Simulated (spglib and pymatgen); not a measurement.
Data:

```
CELL_PARAMETERS angstrom
      3.85138     0.00000     0.00000
      0.00976     4.86729     0.00000
      1.73096     0.04646     5.95327
ATOMIC_POSITIONS crystal
  Mn 0.50810 0.81335 0.24985
  Mn 0.49190 0.18665 0.75015
  C  0.00100 0.31220 0.24990
  C  0.99900 0.68780 0.75010
  O  0.00820 0.57910 0.24880
  O  0.99180 0.42090 0.75120
  O  0.25970 0.17390 0.11590
  O  0.74030 0.82610 0.88410
  O  0.26630 0.81940 0.61560
  O  0.73370 0.18060 0.38440
```

**Question.** Find the space group, the conventional cell and the occupied Wyckoff positions.

**Answer.** Triclinic, point group -1, Pearson symbol aP10; the primitive cell holds 10 atoms. Sites, in one of the equivalent choices of origin:

Space group P-1 (No. 2); a = 3.8514 Å, b = 4.8673 Å, c = 6.2000 Å, α = 89.54°, β = 73.79°, γ = 89.89°

| atom | site | symmetry | x | y | z |
|---|---|---|---|---|---|
| Mn | 2i | 1 | 0.4919 | 0.1866 | 0.7501 |
| C | 2i | 1 | 0.0010 | 0.3122 | 0.2499 |
| O | 2i | 1 | 0.0082 | 0.5791 | 0.2488 |
| O | 2i | 1 | 0.2597 | 0.1739 | 0.1159 |
| O | 2i | 1 | 0.7337 | 0.1806 | 0.3844 |

Structure: Materials Project mp-1078473, relaxed with DFT. Worked out with spglib and pymatgen to 0.01 Å.
